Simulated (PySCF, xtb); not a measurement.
Homolysis of single bonds, series In F-NH2. Isolated molecules, 0 K electronic values unless said otherwise. One relaxed conformer stands for each flexible species; it need not be the lowest. Strings in code marks are SMILES.

Quantity: homolytic bond dissociation enthalpy at 298 K (no spin–orbit term), in eV. Thermal and zero-point terms are GFN2-xTB rigid-rotor harmonic values (xtb).

Level 1: PBE-D3(BJ)/def2-TZVP // PBE0-D3(BJ)/def2-TZVP (PySCF)
Level 2: PBE0-D3(BJ)/def2-TZVP (PySCF)
Level 3: ωB97X-D3(BJ)/def2-TZVP // PBE0-D3(BJ)/def2-TZVP (PySCF)
Level 4: PBE/6-31G* (LANL2DZ on In) // PBE0-D3(BJ)/def2-TZVP (PySCF)

```tsv
species	level 1	level 2	level 3	level 4
F–In bond of `[F][In]([F])[F]`, giving `[F]` and `[F][In][F]`	4.41	4.22	4.44	5.10
In–F bond of `[NH2][In]([NH2])[F]`, giving `[F]` and `[NH2][In][NH2]`	4.93	4.77	5.01	5.30
N–In bond of `[NH2][In]([NH2])[NH2]`, giving `[NH2]` and `[NH2][In][NH2]`	2.93	2.97	3.23	3.14
N–In bond of `[NH2][In]([F])[F]`, giving `[F][In][F]` and `[NH2]`	2.86	2.85	3.07	3.29
```
